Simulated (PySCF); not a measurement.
Gas-phase reaction: SO3 + NO → SO2 + NO2

Energies from PySCF, thermal terms from the rigid-rotor harmonic-oscillator model, ideal gas at 1 bar. 'Table' is the NASA 1993 thermochemical table (part measured, part estimated). † marks an energy on the PBE0/def2-TZVP geometry and frequencies; other levels use their own. 6-31G* has spherical d functions here. Open shells (unrestricted): NO (multiplicity 2), NO2 (multiplicity 2); the rest are closed-shell singlets. Spin-orbit splitting is ignored; it lowers the true energy and changes the entropy of NO.

Levels: a) PBE0/def2-SVP†; b) PBE0/def2-QZVP†; c) PBE/def2-SVP; d) HF/6-31G*; e) M06-2X/def2-TZVP†.

Question: Order the levels by the distance of their ΔH°(298 K) from the table for this reaction, closest first.

Answer: e (+7 kJ), b (-17 kJ), d (+31 kJ), a (-86 kJ), c (-119 kJ)

The table gives 42 kJ. The order holds for this reaction alone, and for the 1993 entries, some of which have been revised since.
